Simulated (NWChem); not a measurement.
```json
[
 {"": "A", "SMILES": "O[Si](F)(N=C=O)F", "formula": "CHF2NO2Si", "geometry optimised at": "PBE0/def2-SVP"},
 {"": "B", "SMILES": "O[Si](C=O)(C)O", "formula": "C2H6O3Si", "geometry optimised at": "B3LYP/6-31G* (spherical d)"},
 {"": "C", "SMILES": "F[Si](F)([SiH3])Cl", "formula": "Si2H3ClF2", "geometry optimised at": "PBE-D3(BJ)/def2-SVP"},
 {"": "D", "SMILES": "S([SiH3])[SiH3]", "formula": "Si2H6S", "geometry optimised at": "PBE0/def2-SVP"}
]
```

Q: Rank by solvation free energy in water, lowest first, as NWChem gives it at PBE0/def2-SVP with SMD on gas-phase geometries. Flexible species stand in one conformer each, which need not be the lowest.

A: B (-7.3 kcal/mol), A (-1.9 kcal/mol), C (1.2 kcal/mol), D (1.9 kcal/mol)
